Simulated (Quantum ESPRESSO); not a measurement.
Field gradients of K$_{2}$AlTlF$_{6}$ from a PBE PAW density (pw.x of a modified build of Quantum ESPRESSO, JTH datasets) with the all-electron reconstruction of Petrilli and co-workers. The input of pw.x:

```
&CONTROL
  calculation = 'scf'
  prefix = 'x'
  pseudo_dir = './pseudo'
  outdir = './out'
  tprnfor = .true.
/
&SYSTEM
  ibrav = 0
  nat = 10
  ntyp = 4
  ecutwfc = 45
  ecutrho = 180
  occupations = 'fixed'
  nbnd = 42
/
&ELECTRONS
  conv_thr = 1e-11
/
ATOMIC_SPECIES
K 39.098 K.GGA_PBE-JTH.UPF
Al 26.982 Al.GGA_PBE-JTH.UPF
Tl 204.380 Tl.GGA_PBE-JTH.UPF
F 18.998 F.GGA_PBE-JTH.UPF
CELL_PARAMETERS angstrom
    0.000000000000     4.476180000000     4.476180000000
    4.476180000000     0.000000000000     4.476180000000
    4.476180000000     4.476180000000     0.000000000000
ATOMIC_POSITIONS crystal
K      0.750000000000     0.750000000000     0.750000000000
K      0.250000000000     0.250000000000     0.250000000000
Al     0.000000000000     0.000000000000     0.000000000000
Tl     0.500000000000     0.500000000000     0.500000000000
F      0.794850000000     0.205150000000     0.205150000000
F      0.205150000000     0.794850000000     0.794850000000
F      0.205150000000     0.794850000000     0.205150000000
F      0.794850000000     0.205150000000     0.794850000000
F      0.205150000000     0.205150000000     0.794850000000
F      0.794850000000     0.794850000000     0.205150000000
K_POINTS automatic
5 5 5 0 0 0
```
The cell comes from the Materials Project (a computed structure). It is K2AlTlF6 in Fm-3m; whether this form has been observed was not checked. Stability against distortions was not tested.

Vzz is the sum of three terms, each taken along its main axis: the smooth valence density, the ions (nucleus and frozen core) with the augmentation charges of all other spheres, and the all-electron minus smooth density in the atom's own sphere. The split hangs on the datasets.  Cores are frozen. Against all-electron runs on small test molecules, this scheme's |Vzz| missed by −6 to +4 % (−29 % in KF) on F.

```
site                         smooth valence density  ions and other spheres  own sphere  Vzz (a.u.)
---------------------------  ----------------------  ----------------------  ----------  ----------
F (atoms 5, 6, 7, 8, 9, 10)                  -0.109                   0.231  (withheld)  (withheld)
```

### Question
Some entries are withheld; supply them.

### Answer

- F (atoms 5, 6, 7, 8, 9, 10), own sphere: 0.544
- F (atoms 5, 6, 7, 8, 9, 10), Vzz (a.u.): 0.666
